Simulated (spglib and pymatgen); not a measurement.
Space group I4/mmm (No. 139); a = 6.552 Å, b = 6.552 Å, c = 5.189 Å, α = 90.00°, β = 90.00°, γ = 90.00°

| atom | site | symmetry | x | y | z |
|---|---|---|---|---|---|
| Er | 2a | 4/mmm | 0.0000 | 0.0000 | 0.0000 |
| V | 4d | -4m2 | 0.0000 | 0.5000 | 0.2500 |
| Ga | 8h | m.2m | 0.3033 | 0.3033 | 0.0000 |

The cell is strained by -2 % along [100]; perpendicular directions and fractional coordinates are kept.

What space group results, and how do the sites split?

Orthorhombic, point group mmm (order 8, from 16), Pearson symbol oI14. Sites in one of the equivalent settings:

Space group Immm (No. 71); a = 5.189 Å, b = 6.421 Å, c = 6.552 Å, α = β = γ = 90.00°

```csv
atom,site,symmetry,x,y,z
Er,2a,mmm,0.0000,0.0000,0.0000
V,4f,2mm,0.2500,0.0000,0.5000
Ga,8l,m..,0.0000,0.3033,0.3033
```

Structure: Materials Project mp-11436, relaxed with DFT. Analysis: spglib and pymatgen, 0.01 Å.
